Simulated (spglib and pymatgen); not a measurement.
## Fe3(Ni10B3)2: a form to analyse

Space group Fm-3m (No. 225); a = 10.466 Å, b = 10.466 Å, c = 10.466 Å, α = 90.00°, β = 90.00°, γ = 90.00°

```tsv
atom	site	symmetry	x	y	z
Fe	4a	m-3m	0.0000	0.0000	0.0000
Fe	8c	-43m	0.2500	0.2500	0.2500
Ni	48h	m.m2	0.0000	0.1689	0.1689
Ni	32f	.3m	0.3827	0.3827	0.3827
B	24e	4m.m	0.0000	0.0000	0.2720
```

Which reflections appear in the electron diffraction pattern down [112]?

one of each Friedel pair, out to 0.57 1/Å (kinematic intensities, thin crystal, no double diffraction; above 0.5 % of the strongest):

| hkl | g (1/Å) | d (Å) | I (%) |
|---|---|---|---|
| 3 -1 -1 | 0.317 | 3.156 | 0.5 |
| 1 -3 1 | 0.317 | 3.156 | 0.5 |
| 4 0 -2 | 0.427 | 2.340 | 8.7 |
| 0 4 -2 | 0.427 | 2.340 | 8.7 |
| 3 3 -3 | 0.496 | 2.014 | 100 |
| 4 -4 0 | 0.540 | 1.850 | 34 |
| 5 1 -3 | 0.565 | 1.769 | 9.5 |
| 5 -3 -1 | 0.565 | 1.769 | 9.5 |
| 3 -5 1 | 0.565 | 1.769 | 9.5 |
| 1 5 -3 | 0.565 | 1.769 | 9.5 |

Structure: Materials Project mp-1193589, relaxed with DFT. Analysis: spglib and pymatgen, 0.01 Å.
